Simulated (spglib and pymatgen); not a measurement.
An unreduced description of a crystal follows.

```
Rb(Ti3Se4)2
1.0
    3.65672    -4.90634     8.63595
   -3.65883     0.00000     0.00000
    0.00022   -14.82726     8.63595
Rb Se Ti
1 8 6
Direct
  0.04414   0.06165   0.55802
  0.04315   0.81020   0.22506
  0.78911   0.55288   0.86133
  0.29917   0.57042   0.25471
  0.04513   0.31310   0.89098
  0.69840   0.46328   0.20738
  0.44277   0.71382   0.51047
  0.64551   0.40948   0.60557
  0.38988   0.66002   0.90866
  0.19099   0.95956   0.91998
  0.66283   0.43198   0.06877
  0.42545   0.69132   0.04727
  0.27753   0.04657   0.68692
  0.89729   0.16374   0.19606
  0.81075   0.07673   0.42912
```

Question: Determine the space group and list the independent atoms.

Answer: Triclinic, point group -1, Pearson symbol aP15; the primitive cell holds 15 atoms. Sites, in one of the equivalent choices of origin:

Space group P-1 (No. 2); a = 3.659 Å, b = 9.921 Å, c = 9.932 Å, α = 119.60°, β = 90.01°, γ = 90.01°

| atom | site | symmetry | x | y | z |
|---|---|---|---|---|---|
| Rb | 1d | -1 | 0.5000 | 0.0000 | 0.0000 |
| Ti | 2i | 1 | 0.2515 | 0.1289 | 0.6377 |
| Ti | 2i | 1 | 0.7484 | 0.4892 | 0.1294 |
| Ti | 2i | 1 | 0.2511 | 0.3620 | 0.4912 |
| Se | 2i | 1 | 0.2495 | 0.6670 | 0.3340 |
| Se | 2i | 1 | 0.7537 | 0.6967 | 0.0483 |
| Se | 2i | 1 | 0.7526 | 0.3506 | 0.3036 |
| Se | 2i | 1 | 0.2465 | 0.0475 | 0.3511 |

The structure is the DFT-relaxed one (GGA, GGA+U or r2SCAN) of Materials Project entry mp-1219673. By spglib and pymatgen, symprec 0.01 Å.
